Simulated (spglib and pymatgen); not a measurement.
## CeSnRu in C2/m

Space group C2/m (No. 12); a = 11.795 Å, b = 4.837 Å, c = 9.989 Å, α = γ = 90.00°, β = 105.33°

```csv
atom,site,symmetry,x,y,z
Ce,4i,m,0.1345,0.0000,0.4171
Ce,4i,m,0.3651,0.5000,0.0831
Sn,4i,m,0.0860,0.5000,0.1620
Sn,4i,m,0.4132,0.0000,0.3383
Ru,4i,m,0.1870,0.0000,0.1562
Ru,4i,m,0.1876,0.0000,0.6570
```

### Question
Do the factor-group analysis of the Γ-point phonons.

### Answer
Point group 2/m, 12 atoms in the primitive cell, 36 modes. Γ = 12Ag + 6Bg + 6Au + 12Bu. Acoustic: Au + 2Bu. IR active: 5Au + 10Bu. Raman active: 12Ag + 6Bg. Silent: none. (Labels as in phonopy's character tables, standard setting.)

The structure is the DFT-relaxed one (GGA, GGA+U or r2SCAN) of Materials Project entry mp-610687. Worked out with spglib and pymatgen to 0.01 Å.
